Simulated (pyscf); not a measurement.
Thermochemistry of product channels of H₂P–In [singlet] + H atom (H•) on the doublet surface, in kcal/mol, from ωB97M-D3(BJ)/def2-TZVP energies (ideal gas, 1 atm, RRHO with modes under 100 cm⁻¹ raised to 100, one conformer, R ln 2 for rigid chiral ones). PySCF, gas phase, ωB97X-D3(BJ)/def2-SVP geometries.

```
products                          ΔE  ΔH(298 K)  ΔG(298 K)   ΔG(900 K)
------------------------  ----------  ---------  ---------  ----------
InH [singlet] + PH₂•      (withheld)       -8.7      -10.4       -12.6
•P=InH + hydrogen (H₂)    (withheld)       +5.6       +6.2        +7.3
[H₂P–InH]•                     -34.9      -32.2      -25.7  (withheld)
•HP–InH₂                       -19.9      -18.6      -12.2        +1.0
[HP=In]• + hydrogen (H₂)       -21.6      -20.6      -21.6       -23.4
InH₂• + PH [triplet]           +35.8      +34.9      +32.6       +28.6
```

Some entries are withheld; supply them.


- InH [singlet] + PH₂•, ΔE: -9.4
- •P=InH + hydrogen (H₂), ΔE: +4.8
- [H₂P–InH]•, ΔG(900 K): -12.1

The channel to •HP–InH₂ turns unfavourable between 298 and 1200 K (ΔG from -12.2 kcal/mol to +7.6 kcal/mol).

These are energies of the channels, which say nothing of barriers. The term symbol of open-shell •P=InH was not checked; spin-orbit terms and orbital degeneracy are left out. Elements past Kr carry the def2 core potentials, without spin-orbit coupling.
